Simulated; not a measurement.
Gd, multiplicity 9 (typed; the unrestricted solution is spin-contaminated) (core potentials on Gd); HF/def2-TZVP.

Input for the program:
Input for the program:
```yaml
crystal:
  periodic: [false, false, false]
  atoms:
    - {symbol: Gd, position_ang: [0.00000000, 0.00000000, 0.00000000]}
basis:
  gaussian:
    orbitals: def2-TZVP
hamiltonian:
  xc: hf
magnetization: {spin_polarized: true, initial_magnetization: 8}
output: {forces: true}
```

It wrote (shortened):

```
Functional definition: HF
basis functions trapped inside cores are left out: 1
621 factors; integrals over basis functions are off by at most 2.1e-4 eV
mean field evaluation 1: about -20766.6779 eV, gradient 3.6e1 eV
mean field evaluation 2: about -20767.1901 eV, gradient 3.6e1 eV
mean field evaluation 4: about -20771.2628 eV, gradient 5.4e0 eV
mean field evaluation 8: about -20771.5959 eV, gradient 5.1e-1 eV
mean field evaluation 16: about -20771.6795 eV, gradient 1.1e-4 eV
mean field evaluation 32: about -20773.2632 eV, gradient 1.1e0 eV
mean field evaluation 64: about -20773.2611 eV, gradient 4.5e-2 eV
mean field evaluation 96: about -20771.6794 eV, gradient 1.3e-3 eV
mean field evaluation 128: about -20773.2660 eV, gradient 6.9e-2 eV
mean field evaluation 160: about -20772.6343 eV, gradient 2.8e0 eV
mean field evaluation 192: about -20773.2622 eV, gradient 3.5e-1 eV
mean field evaluation 224: about -20773.2701 eV, gradient 5.3e-1 eV
mean field evaluation 256: about -20767.0292 eV, gradient 3.6e1 eV
mean field evaluation 288: about -20773.2981 eV, gradient 4.4e-3 eV
mean field evaluation 320: about -20771.5973 eV, gradient 1.1e0 eV
mean field evaluation 352: about -20770.9361 eV, gradient 5.1e-1 eV
mean field evaluation 384: about -20771.1739 eV, gradient 1.1e0 eV
mean field evaluation 416: about -20770.9696 eV, gradient 8.9e-1 eV
mean field evaluation 448: about -20771.6054 eV, gradient 6.0e-1 eV
mean field evaluation 480: about -20746.1099 eV, gradient 9.2e1 eV
mean field evaluation 512: about -20760.6389 eV, gradient 1.2e1 eV
mean field -20773.29814907 eV, -763.4046263309 hartree, gradient 1.9e-6 eV, S^2 20.134425; 7 other end points of the search recorded, 0 dependent functions left out
the calculation of the forces begins
reference -20773.29814907 eV, -763.4046263309 hartree; 22, 14 occupied and 70, 78 virtual orbitals, 621 factors
Total energy: -20773.29814907 eV, -763.4046263309 hartree
Atom 0 at     0.000000     0.000000     0.000000 Å, force    -0.000000    -0.000000    -0.000000 eV/Å
Dipole moment:     0.000000     0.000000     0.000000 e Å
```
